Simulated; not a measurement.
# RbTe3Br (built on the sites of a database entry of RbIO3): from the cell to its phonons, part 2 of 2

The cell of RbTe3Br (built on the sites of a database entry of RbIO3) is at rest. What are its phonons? After the zone centre comes a 2×2×2 q mesh on a 6×6×6 k mesh.

DFT PBEsol, scalar-relativistic, plane waves, PAW.

So far. Step 2 (Modes at Γ): Before it was imposed, the acoustic sum rule was missed by 1.2e-4 eV/Å². Small misses are needed for a sound result but don't prove that mesh and cutoff are converged. The lowest optical mode is imaginary, 81.5i cm⁻¹, so the energy falls along it.

The structure was built from a prototype and need not be the compound's stable phase.

### 3. The dispersion

Stability and thermal properties need the whole zone. Linear response on a 2×2×2 q mesh gives force constants as far as a supercell of that size would.

Input file input.yaml:

```yaml
crystal:
  lattice:
    - [5.6606318166, 0.0, 0.0]
    - [0.0, 5.6606318166, 0.0]
    - [0.0, 0.0, 5.6606318166]
  atoms:
    - { symbol: Rb, position: [0.0, 0.0, 0.0] }
    - { symbol: Br, position: [0.5, 0.5, 0.5] }
    - { symbol: Te, position: [0.5, 0.5, 0.0] }
    - { symbol: Te, position: [0.0, 0.5, 0.5] }
    - { symbol: Te, position: [0.5, 0.0, 0.5] }
kpoints:
  mp_grid: { grid: [6, 6, 6] }
hamiltonian:
  xc: pbesol
scf:
  occupations: { method: methfessel_paxton, width: 0.2 }
output:
  eigenvalues: true
phonons:
  method: dfpt
  qmesh: [2, 2, 2]
  temperatures: { t_max: 1000, t_step: 50 }
  qpath:
    path:
      - [[0.0, 0.0, 0.0], [0.0, 0.5, 0.0], [0.5, 0.5, 0.0], [0.0, 0.0, 0.0], [0.5, 0.5, 0.5], [0.0, 0.5, 0.0]]
      - [[0.5, 0.5, 0.5], [0.5, 0.5, 0.0]]
    npoints: 10
```

On the command line:

```console
$ dft run input.yaml --threads 8 --pin off --max-ram 14336MiB --backend cpu --events-out ev --progress --plain --runs-dir out
```

Numbers of over 12 decimals in the logs are rounded to 6 here.

Log:

```text
[...]
Crystal: 5 atoms, lattice volume = 181.382 Å³
Basis set: ecut = 420 eV, 3575 PW (Γ), exchange–correlation on 80×80×80 points (8 copies of the dense FFT grid, shifted against one another)
Bands: 39, of which v1, the nominal top of the filled ones, is band 32 counted from 1 (31 counted from 0)
Symmetry: 48 space group operations
k-points: 20 of 216
[...]
SCF iter   1: F=—  HF=-26657.359437 eV  |F-HF|=—  |Δ(HF+E_count)|=         —  Δρ=4.15e-3  dr2=6.80e-2  ethr=1.77e-3  ⟨swp⟩=8.9  Hψ=3628  notcnv=0
[...]
SCF iter  10: F=-26657.342356 eV  HF=-26657.342356 eV  |F-HF|=1.82e-11  |Δ(HF+E_count)|=  3.20e-10  S|Δr|=    0.00e0  Δρ=8.09e-8  dr2=6.30e-12  ethr=1.00e-12  ⟨swp⟩=11.6  Hψ=4935  notcnv=0
SCF 1 converged in 10 iterations: F = -26657.342356 eV  dr2 = 6.30e-12
[...]
iter 1 solved again at ethr=5.65e-7 eV; its pass at ethr=3.10e-3 eV (dr2=3.61e-4 eV) is discarded
SCF iter   1: F=—  HF=-26657.342352 eV  |F-HF|=—  |Δ(HF+E_count)|=         —  Δρ=1.96e-6  dr2=3.02e-9  ethr=5.65e-7  ⟨swp⟩=3.5  Hψ=5630  notcnv=0
eigensolver tolerance schedule: the retry pair's looser diagonalisation over-reported the residual by 119763.79 of it (diagonalisation noise at an unbounded share of the residual, at the tolerance the schedule requests for it); recorded, not acted on — ethr = c·dr2/N_el stays at c = 1.0e-1
[...]
SCF iter   2: F=—  HF=-26657.342356 eV  |F-HF|=—  |Δ(HF+E_count)|=   4.14e-6  S|Δr|=    0.00e0  Δρ=2.62e-6  dr2=6.13e-9  ethr=4.71e-12  ⟨swp⟩=5.0  Hψ=2836  notcnv=0
[...]
SCF iter   9: F=-26657.342356 eV  HF=-26657.342356 eV  |F-HF|=1.46e-11  |Δ(HF+E_count)|=  7.28e-12  S|Δr|=    0.00e0  Δρ=3.42e-8  dr2=1.05e-12  ethr=1.00e-12  ⟨swp⟩=2.3  Hψ=1931  notcnv=0
SCF 2 converged in 9 iterations: F = -26657.342356 eV  dr2 = 1.05e-12
[...]
phonons: the bands overlap, so this run is a metal and interpolates without the dipole-dipole term. If the crystal is really an insulator or semiconductor, its LO-TO splitting is missing
NSCF: frozen V_eff on 20 k-points
[...]
DFPT response loops at q = (0, 0, 0) (fractional): preconditioner auto → Kerker (q_TF=auto, 2.293 Å⁻¹) (partly filled bands, converged f_vac=0.018); β = 1.00, the filter's whole step (`scf.mixing.beta` (0.50) is not read by the response loops under this deck's `scf.mixing.preconditioner`; to damp them name `kerker` or `kerker_dos`, under which they read `scf.mixing.beta`, and type it under 1.00, their step now; both keys bind the ground state too); Broyden in place of MSR1
[...]
SCF converged after 10 iterations
[...]
Free energy (F): -26657.342356 eV
[...]
Internal energy: -26657.350432 eV  (E = F + TS)
E sigma→0 (E₀):  -26657.344375 eV
Entropy (-TS):   0.008077 eV (1.615 meV/atom)
Fermi energy:    5.836789 eV
[...]
--- Band table (eV; the first three rows and the last of 20) ---
  k-point 0: bands = [... 28 lower, 5.1672, 5.3765, 5.3765, 5.3765, 8.7941, 8.7941, 8.7941, 9.2343, ... 3 higher]
  k-point 1: bands = [... 28 lower, 5.0642, 5.2410, 5.2756, 5.2756, 7.7805, 8.7746, 8.7746, 9.6534, ... 3 higher]
  k-point 2: bands = [... 28 lower, 4.7918, 5.0044, 5.1909, 5.1909, 5.9004, 8.7642, 8.7642, 10.1429, ... 3 higher]
  k-point 19: bands = [... 28 lower, 3.3417, 4.3939, 4.9115, 4.9115, 6.6251, 6.6251, 6.6251, 9.2577, ... 3 higher]
--- Phonons (Γ-DFPT): 4 representative perturbations + reference (Σ response iterations 12) ---
  ASR residual: 8.562e-5 → 0.000e0 eV/Å²; symmetrization residual: 2.164e-5 eV/Å²
  ASR residual per site (eV/Å²): 5.70e-5 4.67e-5 8.56e-5 8.56e-5 8.56e-5
[...]
--- Phonons (arbitrary-q DFPT): 4 irreducible q on the 2×2×2 mesh ---
  q = [0.0000, 0.0000, 0.0000] (star 1, of the zone-centre solve; hermiticity 8.23e-6, symmetrization 5.02e-11): -81.50 -81.50 -81.50 -28.06 -28.06 -28.06 -0.00 -0.00 -0.00 55.03 55.03 55.03 140.97 140.97 140.97
  q = [0.0000, 0.0000, -0.5000] (star 3, 9 solved perturbations in 504 linear systems a pass and spin channel, the states on 64 of 216 k-point pairs; hermiticity 1.18e-5, symmetrization 1.20e-11): -88.40 -77.53 -77.53 -74.28 -74.28 -64.15 -8.53 -8.53 50.72 50.72 53.19 90.33 97.23 133.51 133.51
[...]
sum rule: each row above includes the acoustic sum rule's correction from the zone centre's row sums; it moved no ω² by more than (0.43 cm⁻¹)²
  mesh force constants: q→R imaginary residual 2.54e-18; ASR residual 8.562e-5 → 0.000e0 eV/Å²; symmetrization residual 2.665e-15 eV/Å²
  interpolated dispersion: 62 rows × 15 modes
  density of states and harmonic sums: on the 12×12×12 q-mesh, interpolated from the force constants of a 2×2×2 supercell (no non-analytic term)
  largest difference from the sums on the solved wave vectors: F 1.44e-1 eV, S 1.80e-4 and C_V 3.89e-5 eV/K
  zero-point energy: 0.037841 eV/cell   skipped modes (ω ≤ 0): 598, of them read as no rigid motion or as one in doubt: 595 (7.082e0 modes/cell left out, lowest -106.45 cm⁻¹)   left out of the sums: 4.72e-1 of the cell's modes: C_V's classical limit lies that fraction below 3 k_B per atom; for a crystal, a wire or a layer, F and S can be off by more, and a phonons.interpolated_qmesh denser along its periods is the remedy for the sampling
```

The job ended after 2.4 min (8 threads of Arm Neoverse V2, shared host; peak memory 1.7 GiB).

This step gave:

```yaml
sum_rule_residual_before_enforcement: 8.56e-5 eV/Å²
lowest_frequency_on_the_path: -106.5 cm⁻¹
highest_frequency_on_the_path_or_at_a_solved_wavevector: 141 cm⁻¹
lowest_mode_on_the_q_mesh_acoustic_modes_at_gamma_apart: -106.5 cm⁻¹
```

Frequencies (cm⁻¹) solved at each irreducible wavevector; negative means imaginary. Frequencies by wavevector, by row:

| q in reciprocal lattice units | star | mode 1 | mode 2 | mode 3 | mode 4 | mode 13 | mode 14 | mode 15 |
| --- | --- | --- | --- | --- | --- | --- | --- | --- |
| 0 0 0 | 1 | -81.5 | -81.5 | -81.5 | -28.1 | 141 | 141 | 141 |
| 0 0 -0.5 | 3 | -88.4 | -77.5 | -77.5 | -74.3 | 97.2 | 133.5 | 133.5 |
| 0 -0.5 -0.5 | 3 | -105.8 | -81.7 | -81.7 | -73.5 | 104.9 | 105.2 | 126.8 |
| -0.5 -0.5 -0.5 | 1 | -106.5 | -106.5 | -106.5 | -31.1 | 111.8 | 111.8 | 116.9 |

Interpolated from a 2×2×2 q mesh. Phonon branches along the path, in cm⁻¹:

| point | branch 1 | branch 2 | branch 3 | branch 4 | branch 12 | branch 13 | branch 14 | branch 15 |
| --- | --- | --- | --- | --- | --- | --- | --- | --- |
| Γ | -82 | -82 | -82 | -28 | 55 | 141 | 141 | 141 |
| halfway | -84 | -82 | -82 | -51 | 56 | 128 | 137 | 137 |
| X | -88 | -78 | -78 | -74 | 90 | 97 | 134 | 134 |
| halfway | -98 | -80 | -79 | -77 | 82 | 101 | 124 | 130 |
| M | -106 | -82 | -82 | -73 | 73 | 105 | 105 | 127 |
| halfway | -91 | -82 | -80 | -68 | 58 | 125 | 126 | 134 |
| Γ | -82 | -82 | -82 | -28 | 55 | 141 | 141 | 141 |
| halfway | -94 | -87 | -87 | -65 | 53 | 124 | 124 | 124 |
| R | -106 | -106 | -106 | -31 | 51 | 112 | 112 | 117 |
| halfway | -100 | -96 | -89 | -67 | 72 | 105 | 122 | 123 |
| X | -88 | -78 | -78 | -74 | 90 | 97 | 134 | 134 |
| jump to R | -106 | -106 | -106 | -31 | 51 | 112 | 112 | 117 |
| halfway | -106 | -98 | -98 | -55 | 60 | 108 | 110 | 122 |
| M | -106 | -82 | -82 | -73 | 73 | 105 | 105 | 127 |

Tetrahedra on a 12×12×12 mesh, mean over bins of 2 cm-1. Interpolated from a 2×2×2 q mesh. Table of phonon density of states by wavenumber; read off at these points:

| wavenumber (cm⁻¹) | phonon density of states (1/cm⁻¹/cell) |
| --- | --- |
| -107.0 | 0.00269 |
| -101.0 | 0.0720 |
| -93.0 | 0.0856 |
| -87.0 | 0.097 |
| -81.0 | 0.285 |
| -73.0 | 0.0805 |
| -67.0 | 0.0923 |
| -63.0 | 0.114 |
| -61.0 | 0.0842 |
| -53.0 | 0.0566 |
| -47.0 | 0.0709 |
| -41.0 | 0.107 |
| -39.0 | 0.0930 |
| -33.0 | 0.0594 |
| -27.0 | 0.0248 |
| -19.0 | 0.0201 |
| -13.0 | 0.00897 |
| -7.0 | 0.0200 |
| 1.0 | 0.00886 |
| 7.0 | 0.0111 |
| 13.0 | 0.0147 |
| 21.0 | 0.0223 |
| 27.0 | 0.0249 |
| 33.0 | 0.0307 |
| 41.0 | 0.0464 |
| 47.0 | 0.123 |
| 51.0 | 0.436 |
| 53.0 | 0.348 |
| 61.0 | 0.0556 |
| 67.0 | 0.0407 |
| 73.0 | 0.0315 |
| 81.0 | 0.0115 |
| 87.0 | 0.00309 |
| 95.0 | 0 |
| 101.0 | 0.0106 |
| 107.0 | 0.0666 |
| 115.0 | 0.0617 |
| 121.0 | 0.0749 |
| 127.0 | 0.125 |
| 129.0 | 0.129 |
| 135.0 | 0.0674 |
| 141.0 | 0.00285 |

Phonopy on the run's constants, 11x11x11 mesh, Gaussian sigma 2.0 cm-1. Interpolated from a 2×2×2 q mesh. Table of partial phonon density of states by wavenumber; read off at these points; values in 1/cm⁻¹/cell:

| wavenumber (cm⁻¹) | Br | Rb | Te |
| --- | --- | --- | --- |
| -115.0 | 0 | 0 | 0 |
| -110.0 | 1.9e-5 | 0 | 0.00247 |
| -105.0 | 9.7e-4 | 1.0e-5 | 0.0469 |
| -100.0 | 0.00428 | 4.4e-5 | 0.0686 |
| -95.0 | 0.00882 | 8.6e-5 | 0.0686 |
| -90.0 | 0.0156 | 1.6e-4 | 0.0750 |
| -85.0 | 0.0399 | 3.4e-4 | 0.103 |
| -81.9 | 0.0758 | 4.4e-4 | 0.130 |
| -80.0 | 0.0657 | 3.5e-4 | 0.104 |
| -75.0 | 0.0260 | 1.3e-4 | 0.0442 |
| -70.0 | 0.0241 | 2.1e-4 | 0.0650 |
| -65.0 | 0.0199 | 2.3e-4 | 0.0782 |
| -60.0 | 0.0150 | 1.2e-4 | 0.0627 |
| -55.0 | 0.0107 | 1.3e-4 | 0.0503 |
| -50.0 | 0.00813 | 1.1e-4 | 0.0488 |
| -45.0 | 0.00900 | 1.8e-4 | 0.0756 |
| -40.0 | 0.00803 | 2.3e-4 | 0.0770 |
| -35.0 | 0.0123 | 5.6e-4 | 0.0648 |
| -30.0 | 0.00869 | 5.5e-4 | 0.0234 |
| -25.0 | 0.00583 | 5.4e-4 | 0.0127 |
| -20.0 | 0.00547 | 8.5e-4 | 0.0164 |
| -15.0 | 0.00326 | 5.2e-4 | 0.00535 |
| -10.0 | 0.00310 | 5.8e-4 | 0.00899 |
| -5.0 | 0.00312 | 7.5e-4 | 0.0172 |
| 0.0 | 1.8e-4 | 1.1e-4 | 9.0e-4 |
| 5.0 | 0.00116 | 6.3e-4 | 0.00459 |
| 10.0 | 0.00316 | 6.3e-4 | 0.00400 |
| 15.0 | 0.00581 | 0.00117 | 0.0163 |
| 20.0 | 0.00491 | 0.00129 | 0.0139 |
| 25.0 | 0.00498 | 0.00177 | 0.0114 |
| 30.0 | 0.0100 | 0.00312 | 0.0173 |
| 35.0 | 0.0122 | 0.00441 | 0.0162 |
| 40.0 | 0.0136 | 0.00786 | 0.0140 |
| 45.0 | 0.0201 | 0.0601 | 0.0168 |
| 46.1 | 0.0202 | 0.0920 | 0.0158 |
| 50.0 | 0.0122 | 0.311 | 0.0105 |
| 51.2 | 0.00908 | 0.341 | 0.0111 |
| 55.0 | 0.0109 | 0.166 | 0.0196 |
| 60.0 | 0.0153 | 0.0229 | 0.0159 |
| 65.0 | 0.0180 | 0.00751 | 0.0178 |
| 66.5 | 0.0196 | 0.00578 | 0.0194 |
| 70.0 | 0.0172 | 0.00334 | 0.0137 |
| 75.0 | 0.0116 | 0.00137 | 0.00654 |
| 80.0 | 0.00944 | 4.3e-4 | 0.00648 |
| 85.0 | 0.00511 | 7.4e-5 | 0.00457 |
| 90.0 | 1.3e-4 | 0 | 1.3e-4 |
| 95.0 | 7.1e-6 | 0 | 2.8e-5 |
| 100.0 | 0.00140 | 2.9e-5 | 0.0102 |
| 105.0 | 0.00310 | 6.8e-5 | 0.0505 |
| 110.0 | 0.00370 | 2.9e-5 | 0.0487 |
| 114.3 | 0.0176 | 1.3e-4 | 0.0903 |
| 115.0 | 0.0155 | 1.1e-4 | 0.0798 |
| 120.0 | 0.0137 | 3.7e-5 | 0.0542 |
| 125.0 | 0.0259 | 6.4e-5 | 0.0765 |
| 130.0 | 0.0340 | 5.0e-5 | 0.0872 |
| 131.3 | 0.0343 | 5.0e-5 | 0.0841 |
| 135.0 | 0.0230 | 4.8e-5 | 0.0514 |
| 140.0 | 0.00636 | 1.9e-5 | 0.0127 |
| 145.0 | 1.1e-4 | 0 | 2.1e-4 |
| 150.0 | 0 | 0 | 0 |

Symmetry leaves 4 wavevectors to solve. The lowest mode among them, the acoustic zeros apart, lies at q = (-0.5, -0.5, -0.5) and is imaginary, 106.5i cm⁻¹, so the energy falls along it.

### 4. Another isotope, element Br, natural mass 79.904 amu

An isotope changes the mass and not the force constants, so no new electronic calculation is needed; the shifts show which modes move this element.

The same force constants with the mass of Br changed from 79.904 to 80.916 u (phonopy, no LO-TO term). Both lists are sorted by frequency; levels can cross, so a row need not hold one and the same mode. Modes under 3 cm⁻¹ are left out. Isotope shifts, by row, the first 40 of 57 rows:

| q | rank | natural mass (cm⁻¹) | changed mass (cm⁻¹) |
| --- | --- | --- | --- |
| 0 0 0 | 1 | -81.5 | -81.24 |
| 0 0 0 | 2 | -81.5 | -81.24 |
| 0 0 0 | 3 | -81.5 | -81.24 |
| 0 0 0 | 4 | -28.06 | -28.06 |
| 0 0 0 | 5 | -28.06 | -28.06 |
| 0 0 0 | 6 | -28.06 | -28.06 |
| 0 0 0 | 10 | 55.03 | 55.02 |
| 0 0 0 | 11 | 55.03 | 55.02 |
| 0 0 0 | 12 | 55.03 | 55.02 |
| 0 0 0 | 13 | 141 | 140.7 |
| 0 0 0 | 14 | 141 | 140.7 |
| 0 0 0 | 15 | 141 | 140.7 |
| 0 0 -0.5 | 1 | -88.4 | -88.23 |
| 0 0 -0.5 | 2 | -77.53 | -77.24 |
| 0 0 -0.5 | 3 | -77.53 | -77.24 |
| 0 0 -0.5 | 4 | -74.28 | -74.28 |
| 0 0 -0.5 | 5 | -74.28 | -74.28 |
| 0 0 -0.5 | 6 | -64.15 | -64.15 |
| 0 0 -0.5 | 7 | -8.53 | -8.53 |
| 0 0 -0.5 | 8 | -8.53 | -8.53 |
| 0 0 -0.5 | 9 | 50.72 | 50.72 |
| 0 0 -0.5 | 10 | 50.72 | 50.72 |
| 0 0 -0.5 | 11 | 53.19 | 53.19 |
| 0 0 -0.5 | 12 | 90.33 | 89.94 |
| 0 0 -0.5 | 13 | 97.23 | 97.23 |
| 0 0 -0.5 | 14 | 133.5 | 133.3 |
| 0 0 -0.5 | 15 | 133.5 | 133.3 |
| 0 -0.5 -0.5 | 1 | -105.8 | -105.8 |
| 0 -0.5 -0.5 | 2 | -81.67 | -81.54 |
| 0 -0.5 -0.5 | 3 | -81.67 | -81.54 |
| 0 -0.5 -0.5 | 4 | -73.45 | -73.45 |
| 0 -0.5 -0.5 | 5 | -73.45 | -73.45 |
| 0 -0.5 -0.5 | 6 | -72.23 | -71.88 |
| 0 -0.5 -0.5 | 7 | -32.04 | -32.04 |
| 0 -0.5 -0.5 | 8 | 48.02 | 47.99 |
| 0 -0.5 -0.5 | 9 | 48.03 | 47.99 |
| 0 -0.5 -0.5 | 10 | 48.03 | 48.02 |
| 0 -0.5 -0.5 | 11 | 72.96 | 72.67 |
| 0 -0.5 -0.5 | 12 | 72.96 | 72.67 |
| 0 -0.5 -0.5 | 13 | 104.9 | 104.9 |

A mode of this element alone would shift by -0.63 %. The highest zone-centre frequency without the field goes from 141.0 to 140.7 cm⁻¹ (-0.2 %).

### 5. Another isotope, element Te, natural mass 127.6 amu

The same for Te, from 127.60 to 129.91 u.

The same force constants with the mass of Te changed from 127.600 to 129.906 u (phonopy, no LO-TO term). Both lists are sorted by frequency; levels can cross, so a row need not hold one and the same mode. Modes under 3 cm⁻¹ are left out. Isotope shifts, by row, the first 40 of 57 rows:

| q | rank | natural mass (cm⁻¹) | changed mass (cm⁻¹) |
| --- | --- | --- | --- |
| 0 0 0 | 1 | -81.5 | -81.13 |
| 0 0 0 | 2 | -81.5 | -81.13 |
| 0 0 0 | 3 | -81.5 | -81.13 |
| 0 0 0 | 4 | -28.06 | -27.81 |
| 0 0 0 | 5 | -28.06 | -27.81 |
| 0 0 0 | 6 | -28.06 | -27.81 |
| 0 0 0 | 10 | 55.03 | 54.96 |
| 0 0 0 | 11 | 55.03 | 54.96 |
| 0 0 0 | 12 | 55.03 | 54.96 |
| 0 0 0 | 13 | 141 | 140.2 |
| 0 0 0 | 14 | 141 | 140.2 |
| 0 0 0 | 15 | 141 | 140.2 |
| 0 0 -0.5 | 1 | -88.4 | -87.87 |
| 0 0 -0.5 | 2 | -77.53 | -77.25 |
| 0 0 -0.5 | 3 | -77.53 | -77.25 |
| 0 0 -0.5 | 4 | -74.28 | -73.62 |
| 0 0 -0.5 | 5 | -74.28 | -73.62 |
| 0 0 -0.5 | 6 | -64.15 | -63.58 |
| 0 0 -0.5 | 7 | -8.53 | -8.47 |
| 0 0 -0.5 | 8 | -8.53 | -8.47 |
| 0 0 -0.5 | 9 | 50.72 | 50.71 |
| 0 0 -0.5 | 10 | 50.72 | 50.71 |
| 0 0 -0.5 | 11 | 53.19 | 53.19 |
| 0 0 -0.5 | 12 | 90.33 | 90.07 |
| 0 0 -0.5 | 13 | 97.23 | 96.37 |
| 0 0 -0.5 | 14 | 133.5 | 132.7 |
| 0 0 -0.5 | 15 | 133.5 | 132.7 |
| 0 -0.5 -0.5 | 1 | -105.8 | -104.8 |
| 0 -0.5 -0.5 | 2 | -81.67 | -81.13 |
| 0 -0.5 -0.5 | 3 | -81.67 | -81.13 |
| 0 -0.5 -0.5 | 4 | -73.45 | -72.79 |
| 0 -0.5 -0.5 | 5 | -73.45 | -72.79 |
| 0 -0.5 -0.5 | 6 | -72.23 | -72.07 |
| 0 -0.5 -0.5 | 7 | -32.04 | -31.75 |
| 0 -0.5 -0.5 | 8 | 48.02 | 48.02 |
| 0 -0.5 -0.5 | 9 | 48.03 | 48.02 |
| 0 -0.5 -0.5 | 10 | 48.03 | 48.02 |
| 0 -0.5 -0.5 | 11 | 72.96 | 72.8 |
| 0 -0.5 -0.5 | 12 | 72.96 | 72.8 |
| 0 -0.5 -0.5 | 13 | 104.9 | 104 |

A mode of this element alone would shift by -0.89 %. The highest zone-centre frequency without the field goes from 141.0 to 140.2 cm⁻¹ (-0.6 %).

### 6. What came out

| Quantity | Value |
| --- | --- |
| space group (within 0.01 Å) | Pm-3m |
| volume per atom | 36.3 Å³ |
| electronic character | no gap on this mesh |
| highest optical mode at the zone centre (no LO-TO term) | 141 cm⁻¹ |
| lowest optical zone-centre mode | -81.5 cm⁻¹ |
| lowest mode on the q mesh (acoustic modes at Γ apart) | -106 cm⁻¹ |
| highest frequency on the path or at a solved wavevector | 141 cm⁻¹ |
| imaginary modes on the 2×2×2 q mesh | yes |

**Reading.** Modes are clearly imaginary (beyond 10i cm⁻¹) at 4 of the 4 irreducible wavevectors, most at q = (-0.5, -0.5, -0.5) (106.5i cm⁻¹), so this structure is not a minimum of the energy. The optical modes at Γ span -82 to 141 cm⁻¹ (negative means imaginary). The highest mode in this list at Γ, 141.0 cm⁻¹, has its largest share on Te (65 % of the kinetic energy). With no gap, or one that is small against the smearing, the frequencies hang on the k mesh and the smearing, most of all near Kohn anomalies. Spin-orbit coupling is left out, which can matter for the heavy elements here. The starting cell was built on a prototype and not taken from a measurement, so the phase need not exist. These are harmonic frequencies at zero temperature: anharmonic shifts, linewidths and thermal expansion are left out.

[Logs are printed without paths, hosts, clocks, repeated set-up lines and the standing remarks that a program may print on its own settings, such as how far it seeks lower states.]

[Hosts, paths, dates, database ids (printed as entryN), source tags and the programs' standing remarks are cut or masked in the printed files.]
